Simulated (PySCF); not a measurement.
Gas-phase reaction: i-Si₄H₁₀ + 2 SiO₂ ⇌ 4 H₂SiO + 2 SiH

Method: PySCF energies plus ideal-gas RRHO corrections (1 bar). † marks an energy on the PBE0/def2-TZVP geometry and frequencies. MP2 and CCSD(T) freeze the core. Open shells (unrestricted): SiH (multiplicity 2); the rest are closed-shell singlets. Spin-orbit splitting is ignored; it lowers the true energy and changes the entropy of SiH. H₂SiO: computed as isolated molecules; such fragments, hydroxides, amides, oligomers or adducts are transient or little studied in the gas. MP2 isn't extrapolated to the basis-set limit. CCSD(T) isn't extrapolated to the basis-set limit. Warning, large T1 diagnostic: H₂SiO, SiO₂ (CCSD(T)/def2-SVP†).

ωB97M-V/def2-TZVP† gives ΔH°(298 K) = 746 kJ.

Question: What do ωB97X-V/def2-TZVP†, CCSD(T)/def2-SVP†, MP2/def2-SVP† give?

Answer: ωB97X-V/def2-TZVP†: 782 kJ; CCSD(T)/def2-SVP†: 715 kJ; MP2/def2-SVP†: 760 kJ. For scale, ΔH°(298 K) is 746 kJ at this level, 782 kJ at ωB97X-V/def2-TZVP†, and runs from 572 to 892 kJ over the 17 levels computed.
